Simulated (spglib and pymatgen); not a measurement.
**YMgAl structure problem**

The cell below is in an arbitrary setting: basis, origin, orientation and order of atoms are not standard.

```
YMgAl
1.0
    1.26669    -0.23853    -8.55412
    4.74063    -0.32937    -5.61671
   -6.12550    -6.10840     0.00675
Al Mg Y
3 3 3
Direct
  0.56982   0.15092   0.54859
  0.90316   0.15092   0.21525
  0.73649   0.65092   0.88192
  0.47830   0.66730   0.64011
  0.99468   0.39273   0.12373
  0.23649   0.39273   0.88192
  0.73649   0.21800   0.88192
  0.30357   0.51676   0.31484
  0.16941   0.21800   0.44900
```

### Question
Reduce this cell to its standard setting and name the space group.

### Answer
Hexagonal, point group -6m2, Pearson symbol hP9; the primitive cell holds 9 atoms. Sites, in one of the equivalent choices of origin:

Space group P-62m (No. 189); a = b = 7.357 Å, c = 4.550 Å, α = β = 90.00°, γ = 120.00°

```
atom  site  symmetry       x       y       z
----  ----  --------  ------  ------  ------
Y       3f       m2m  0.0000  0.5671  0.0000
Mg      3g       m2m  0.7582  0.7582  0.5000
Al      2d      -6..  0.3333  0.6667  0.5000
Al      1a      -62m  0.0000  0.0000  0.0000
```

The structure is the DFT-relaxed one (GGA, GGA+U or r2SCAN) of Materials Project entry mp-13090. (spglib and pymatgen; tolerance 0.01 Å.)
